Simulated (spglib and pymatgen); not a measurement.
Space group Imma (No. 74); a = 7.718 Å, b = 7.758 Å, c = 10.931 Å, α = β = γ = 90.00°

```tsv
atom	site	symmetry	x	y	z
In	4b	2/m..	0.0000	0.0000	0.5000
Ag	4e	mm2	0.0000	0.7500	0.1216
Sn	4c	.2/m.	0.2500	0.2500	0.2500
S	8h	m..	0.0000	0.0195	0.2548
S	8i	.m.	0.2672	0.2500	0.0133
```

**Question.** Which lines does a powder of this crystal give with Cu Kα radiation (λ = 1.54184 Å)?

**Answer.** Simulated powder pattern, Cu Kα, λ = 1.54184 Å (kinematic, ideal powder, no thermal factors, no anomalous dispersion; the 30 strongest lines at most, above 1 %, up to 2θ = 90°):

```
2θ (°)  d (Å)  I/Imax (%)          hkl
------  -----  ----------  -----------
14.00   6.327          13        (011)
14.05   6.305         8.7        (101)
22.93   3.879         9.2        (020)
23.00   3.867          35        (112)
23.05   3.859         8.4        (200)
26.99   3.304          67        (121)
27.04   3.298          34        (013)
27.06   3.295         100  (211)+(103)
28.21   3.163         7.6        (022)
28.31   3.152         9.0        (202)
32.73   2.736          35        (220)
32.77   2.733          17        (004)
40.31   2.237         7.6        (132)
40.46   2.230         7.2        (312)
42.88   2.109         6.9        (033)
42.90   2.108          26        (231)
42.99   2.104          37  (321)+(015)
43.00   2.103          12        (105)
43.04   2.102         6.9        (303)
46.84   1.940          21        (040)
47.00   1.933          84        (224)
47.10   1.930          21        (400)
54.93   1.671         8.8        (143)
55.15   1.665         9.1        (413)
65.46   1.426         6.5        (145)
65.65   1.422          10  (415)+(521)
68.61   1.368          13        (440)
87.13   1.119          13        (264)
87.48   1.115         6.5        (408)
87.51   1.115          13        (624)
```

Structure: Materials Project mp-1224048, relaxed with DFT. Analysis: spglib and pymatgen, 0.01 Å.
